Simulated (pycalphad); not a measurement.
Source of the numbers: pycalphad with the COST 507 light-alloy database (1999); pressure 1 atm. The database dates from 1999; later assessments differ in places, in temperatures and in the compounds included. Not assessed as a whole: an extrapolation from subsystems, which can miss ternary compounds.

How does the equilibrium phase assembly of Al-2.991Cr-1.655Cu (wt.%) change on cooling from 1850 K to 500 K?


```json
[
 {"T (K)": "1086.8", "phases above": "liquid", "phases below": "AL11CR2 + liquid"},
 {"T (K)": "1036.5", "phases above": "AL11CR2 + liquid", "phases below": "AL11CR2 + AL13CR2 + liquid"},
 {"T (K)": "1036.4", "phases above": "AL11CR2 + AL13CR2 + liquid", "phases below": "AL13CR2 + liquid"},
 {"T (K)": "929.8", "phases above": "AL13CR2 + liquid", "phases below": "AL13CR2 + fcc + liquid"},
 {"T (K)": "886.5", "phases above": "AL13CR2 + fcc + liquid", "phases below": "AL13CR2 + fcc"},
 {"T (K)": "698.9", "phases above": "AL13CR2 + fcc", "phases below": "AL13CR2 + ALCU_THETA + fcc"}
]
```
Changes were sought between steps of 25 K, so a narrower field can be missed.

Database names, with the compositions (at.%) that they take in these runs: AL11CR2: Al 85 Cr 15; AL13CR2: Al 87 Cr 13; ALCU_THETA: Al 67 Cu 33.
